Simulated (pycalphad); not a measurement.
# Phase fractions of Sn-60.3Zr (at.%)

CALPHAD calculation (pycalphad, COST 507 light-alloy database (1999)), 1 atm. The data set is of 1999 and partly superseded. Amounts are mole fractions of atoms. Kinetics are ignored, which matters at the lower temperatures.

```csv
T (°C),SN3ZR5,liquid,SN2ZR
1727,0.876,0.124,-
1652,0.896,0.104,-
1577,0.911,0.089,-
1502,0.922,0.078,-
1427,0.931,0.069,-
1352,0.938,0.062,-
1277,0.943,0.057,-
1202,0.948,0.052,-
1127,0.925,-,0.075
1052,0.925,-,0.075
977,0.925,-,0.075
902,0.925,-,0.075
827,0.925,-,0.075
752,0.925,-,0.075
677,0.925,-,0.075
602,0.925,-,0.075
527,0.925,-,0.075
452,0.925,-,0.075
377,0.925,-,0.075
302,0.925,-,0.075
227,0.925,-,0.075
```

Database names, with the compositions (at.%) that they take in these runs: SN3ZR5: Zr 62 Sn 38; SN2ZR: Sn 67 Zr 33.
